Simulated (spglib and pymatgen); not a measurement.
## EuGa₃Cu structure problem

```cif
data_Cu2Eu2Ga6
_chemical_formula_sum 'Eu2 Ga6 Cu2'
_space_group_name_H-M_alt 'I-4m2'
_space_group_IT_number 119
_space_group_name_Hall 'I -4 -2'
_cell_length_a 4.20052
_cell_length_b 4.20052
_cell_length_c 10.63188
_cell_angle_alpha 90.000
_cell_angle_beta 90.000
_cell_angle_gamma 90.000
loop_
_atom_site_label
_atom_site_type_symbol
_atom_site_symmetry_multiplicity
_atom_site_Wyckoff_symbol
_atom_site_fract_x
_atom_site_fract_y
_atom_site_fract_z
_atom_site_occupancy
Eu1 Eu 2 a 0.00000 0.00000 0.00000 1
Ga1 Ga 4 e 0.00000 0.00000 0.38170 1
Ga2 Ga 2 c 0.00000 0.50000 0.25000 1
Cu1 Cu 2 d 0.50000 0.00000 0.25000 1
```

Question: List the strongest reflections for Cu Kα radiation (λ = 1.54184 Å).

Answer: Simulated powder pattern, Cu Kα, λ = 1.54184 Å (kinematic, ideal powder, no thermal factors, no anomalous dispersion; the 30 strongest lines at most, above 1 %, up to 2θ = 90°):

```csv
2θ (°),d (Å),I/Imax (%),hkl
22.76,3.907,5.6,(101)
30.09,2.970,19,(110)
33.07,2.709,70,(103)
33.72,2.658,6.4,(004)
34.59,2.593,100,(112)
43.07,2.100,56,(200)
45.81,1.981,8.5,(114)
47.95,1.897,32,(105)
49.26,1.850,1.6,(211)
55.35,1.660,32,(213)
55.79,1.648,5.9,(204)
60.88,1.522,13,(116)
62.54,1.485,18,(220)
65.33,1.428,1.2,(107)
66.40,1.408,23,(215)
70.91,1.329,5.8,(008)
70.95,1.328,3.3,(310)
72.60,1.302,7.0,(303)
72.97,1.296,2.6,(224)
73.48,1.289,21,(312)
78.91,1.213,2.2,(118)
80.90,1.188,2.6,(314)
81.49,1.181,1.4,(217)
82.48,1.169,6.4,(305)
86.70,1.123,14,(208)
88.30,1.107,8.6,(323)
```

Structure: Materials Project mp-1225152, relaxed with DFT. Worked out with spglib and pymatgen to 0.01 Å.
